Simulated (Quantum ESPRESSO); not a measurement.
```
CELL_PARAMETERS angstrom
      2.15488    -6.13394     0.00000
      2.15488     6.13394     0.00000
      0.00000     0.00000     4.45049
ATOMIC_POSITIONS crystal
  Pb 0.63176 0.36824 0.75000
  Pb 0.36824 0.63176 0.25000
  Se 0.86129 0.13871 0.75000
  Se 0.13871 0.86129 0.25000
```
The cell comes from the Materials Project (a computed structure). It is PbSe in Cmcm; whether this form has been observed was not checked. Stability against distortions was not tested. Forces on the atoms reach 0.15 eV/Å at this level.

A lattice sum over point charges, one formal value an element (Pb +2, Se -2), with no Sternheimer factor, costs far less than a self-consistent run. Taken along the main axis of each site's self-consistent tensor, it gives:

| site | V along that axis, point charges (a.u.) |
|---|---|
| Pb (atoms 1, 2) | 0.006 |

Question: How do the values of the PAW reconstruction of the field gradient on a scalar-relativistic PBE ground state (a modified build of Quantum ESPRESSO, JTH datasets) compare?

Answer: 
```csv
site,"Vzz, PAW (a.u.)",PAW over point charges
Pb,-1.876,-310
```
Along that axis the sign differs on Pb.  Cores are frozen. Pb, Se had no test against all-electron runs. Spin–orbit coupling is left out, a limit on Pb. Where η passes 0.9 the sign of Vzz means little.
